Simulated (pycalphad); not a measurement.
An equivalent pycalphad script:

```python
from pycalphad import Database, equilibrium, calculate, variables as v
import numpy as np
db = Database('COST507.tdb')
comps = ['AL', 'TA', 'VA']
phases = ['AL3M_D022', 'AL3TA2_H', 'AL3TA2_L', 'BCC_A2', 'FCC_A1', 'LIQUID', 'SIGMA']
eq = equilibrium(db, comps, phases, {v.X('TA'): 0.1393, v.T: np.arange(3050, 499, -50), v.P: 101325, v.N: 1}, output=['HM', 'SM'])
```

Computed with pycalphad from the COST 507 light-alloy database (1999), at 1 atm. No gas phase is included, though pure Al would boil below 2777 °C. These are 1990s assessments: newer ones move some temperatures and phases. Amounts are mole fractions of atoms. Diffusion is slow at the low end, where real alloys seldom reach equilibrium.

Results at three of the temperatures:

```
T = 2750.00 K, P = 101325 Pa, N = 1 mol of atoms
G = -215467 J/mol, H = 78265 J/mol, S = 106.81 J/(mol K)  (SER reference)
chemical potentials (J/mol): Al -206932, Ta -268203
phase             fraction      x(Al)      x(Ta)
LIQUID              1.0000     0.8607     0.1393
```

```
T = 2450.00 K, P = 101325 Pa, N = 1 mol of atoms
G = -183983 J/mol, H = 68388 J/mol, S = 103.01 J/(mol K)  (SER reference)
chemical potentials (J/mol): Al -175549, Ta -236098
phase             fraction      x(Al)      x(Ta)
LIQUID              1.0000     0.8607     0.1393
```

```
T = 1250.00 K, P = 101325 Pa, N = 1 mol of atoms
G = -76340 J/mol, H = 14623 J/mol, S = 72.77 J/(mol K)  (SER reference)
chemical potentials (J/mol): Al -62024, Ta -164794
phase             fraction      x(Al)      x(Ta)
AL3M_D022           0.5530     0.7500     0.2500
LIQUID              0.4470     0.9977     0.0023
```

Changes of the phase set, refined by bisection:

```csv
T (°C),phases above,phases below
1574.2,liquid,AL3M_D022 + liquid
660.9,AL3M_D022 + liquid,AL3M_D022 + fcc
```

Database names, with the compositions (at.%) that they take in these runs: AL3M_D022: Al 75 Ta 25.
